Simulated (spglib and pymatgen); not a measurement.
HfBe: orthorhombic, a = 3.3028 Å, b = 10.0545 Å, c = 3.7293 Å, α = 90.00°, β = 90.00°, γ = 90.00°.

Q: Give the spacings of the planes (3 -1 1) and (1 3 -2) and the angle between them.

A: d(3 -1 1) = 1.050 Å, d(1 3 -2) = 1.461 Å, angle between normals 81.0°; both lie in the zone [-1 7 10].

Q: Compute d for (-2 3 1) and (-2 1 1) and their interplanar angle.

A: d(-2 3 1) = 1.377 Å, d(-2 1 1) = 1.493 Å, angle between normals 15.7°; both lie in the zone [102].

Q: Give the spacings of the planes (-1 0 3) and (-2 1 1) and the angle between them.

A: d(-1 0 3) = 1.163 Å, d(-2 1 1) = 1.493 Å, angle between normals 46.1°; both lie in the zone [-3 -5 -1].

Coordinates from mp-1018057 of the Materials Project (computed, not measured). Worked out with spglib and pymatgen to 0.01 Å.
